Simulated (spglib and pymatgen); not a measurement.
# IrRh3 structure problem

```
CELL_PARAMETERS angstrom
     -1.90678     1.90678     3.81948
      1.90678    -1.90678     3.81948
      1.90678     1.90678    -3.81948
ATOMIC_POSITIONS crystal
  Ir 0.00000 0.00000 0.00000
  Rh 0.75000 0.25000 0.50000
  Rh 0.25000 0.75000 0.50000
  Rh 0.50000 0.50000 0.00000
```

### Question
Convert this structure to an XYZ file.

### Answer

```xyz
4
Lattice="-1.9068 1.9068 3.8195 1.9068 -1.9068 3.8195 1.9068 1.9068 -3.8195" Properties=species:S:1:pos:R:3 pbc="T T T"
Ir     0.0000     0.0000     0.0000
Rh     0.0000     1.9068     1.9097
Rh     1.9068     0.0000     1.9097
Rh     0.0000     0.0000     3.8195
```

Structure: Materials Project mp-1184794, relaxed with DFT. Analysis: spglib and pymatgen, 0.01 Å.
